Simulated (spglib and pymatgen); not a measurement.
```
CELL_PARAMETERS angstrom
      3.60946     0.00000     0.00000
      0.00000     3.60946     0.00000
      0.00000     0.00000     6.21631
ATOMIC_POSITIONS crystal
  Ni 0.50000 0.50000 0.00000
  Ni 0.00000 0.00000 0.00000
  Ge 0.50000 0.00000 0.24401
  Ge 0.00000 0.50000 0.75599
  Pd 0.50000 0.00000 0.63975
  Pd 0.00000 0.50000 0.36025
```

**Question.** Give it as an XYZ file.

**Answer.** 
```xyz
6
Lattice="3.6095 0.0000 0.0000 0.0000 3.6095 0.0000 0.0000 0.0000 6.2163" Properties=species:S:1:pos:R:3 pbc="T T T"
Ni     1.8047     1.8047     0.0000
Ni     0.0000     0.0000     0.0000
Ge     1.8047     0.0000     1.5168
Ge     0.0000     1.8047     4.6995
Pd     1.8047     0.0000     3.9769
Pd     0.0000     1.8047     2.2394
```

Structure: Materials Project mp-3274, relaxed with DFT. (spglib and pymatgen; tolerance 0.01 Å.)
